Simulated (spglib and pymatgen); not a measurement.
Space group R-3c, hexagonal axes (No. 167); a = 13.714 Å, b = 13.714 Å, c = 19.623 Å, α = 90.00°, β = 90.00°, γ = 120.00°

```csv
atom,site,symmetry,x,y,z
Cs,18e,.2,0.3393,0.3393,0.7500
Y,12c,3.,0.0000,0.0000,0.1509
Br,36f,1,0.1788,0.0068,0.0873
Br,18e,.2,0.1569,0.1569,0.2500
```

Problem. Which reflections appear in the electron diffraction pattern down [111]?

Solution. one of each Friedel pair, out to 0.39 1/Å (kinematic intensities, thin crystal, no double diffraction; above 0.5 % of the strongest):

```tsv
hkl	g (1/Å)	d (Å)	I (%)
0 2 -2	0.197	5.080	9.6
3 -1 -2	0.245	4.082	8.6
3 -3 0	0.253	3.959	100
3 -4 1	0.308	3.248	0.9
3 1 -4	0.366	2.735	22
3 -5 2	0.381	2.625	1.8
0 4 -4	0.394	2.540	22
```

Coordinates from mp-568937 of the Materials Project (computed, not measured). Analysis: spglib and pymatgen, 0.01 Å.
